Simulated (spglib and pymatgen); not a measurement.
## Pr4(GeS4)3: one structure

This cell was written in a non-standard basis with a shifted origin.

```
CELL_PARAMETERS angstrom
      0.00000    11.25524    -2.68297
      9.74732     5.62762     2.68297
      9.74732     5.62762    -5.36593
ATOMIC_POSITIONS crystal
  Ge 0.26612 0.53684 0.26929
  Ge 0.70602 0.74926 0.65555
  Ge 0.09228 0.86300 0.76929
  Ge 0.49360 0.03684 0.15555
  Ge 0.66744 0.36300 0.48171
  Ge 0.05370 0.24926 0.98171
  Pr 0.34085 0.10500 0.68962
  Pr 0.11692 0.82893 0.41355
  Pr 0.64280 0.32893 0.15061
  Pr 0.65593 0.86794 0.91355
  Pr 0.10379 0.36794 0.18962
  Pr 0.87986 0.89226 0.12629
  Pr 0.41887 0.60500 0.65061
  Pr 0.87986 0.39226 0.62629
  S  0.87963 0.26635 0.93854
  S  0.14587 0.52072 0.77490
  S  0.48489 0.20897 0.73716
  S  0.80744 0.67636 0.80958
  S  0.06620 0.08024 0.75220
  S  0.15693 0.97764 0.49783
  S  0.59225 0.50878 0.82558
  S  0.06597 0.58001 0.25220
  S  0.60279 0.47764 0.27490
  S  0.33678 0.24365 0.04091
  S  0.42294 0.74365 0.99783
  S  0.90806 0.69297 0.00977
  S  0.27483 0.70897 0.84219
  S  0.61385 0.02072 0.54091
  S  0.88009 0.76635 0.43831
  S  0.56405 0.98058 0.32558
  S  0.69375 0.08001 0.93831
  S  0.85166 0.19297 0.53797
  S  0.16747 0.00878 0.03797
  S  0.69352 0.58024 0.43854
  S  0.95228 0.17636 0.23716
  S  0.19567 0.48058 0.50977
  S  0.34725 0.28139 0.34219
  S  0.41247 0.78139 0.30958
```

Question: Determine the space group and list the independent atoms.

Answer: Trigonal, point group 3m, Pearson symbol hR38; the primitive cell holds 38 atoms. Sites, in one of the equivalent choices of origin:

Space group R3c, hexagonal axes (No. 161); a = 19.495 Å, b = 19.495 Å, c = 8.049 Å, α = 90.00°, β = 90.00°, γ = 120.00°

| atom | site | symmetry | x | y | z |
|---|---|---|---|---|---|
| Pr | 6a | 3. | 0.0000 | 0.0000 | 0.4954 |
| Pr | 18b | 1 | 0.4340 | 0.1050 | 0.0371 |
| Ge | 18b | 1 | 0.1996 | 0.0129 | 0.1529 |
| S | 18b | 1 | 0.2258 | 0.3792 | 0.1588 |
| S | 18b | 1 | 0.1241 | 0.0622 | 0.2454 |
| S | 18b | 1 | 0.1147 | 0.2011 | 0.4973 |
| S | 18b | 1 | 0.0636 | 0.3933 | 0.0172 |

Coordinates from mp-542269 of the Materials Project (computed, not measured). By spglib and pymatgen, symprec 0.01 Å.
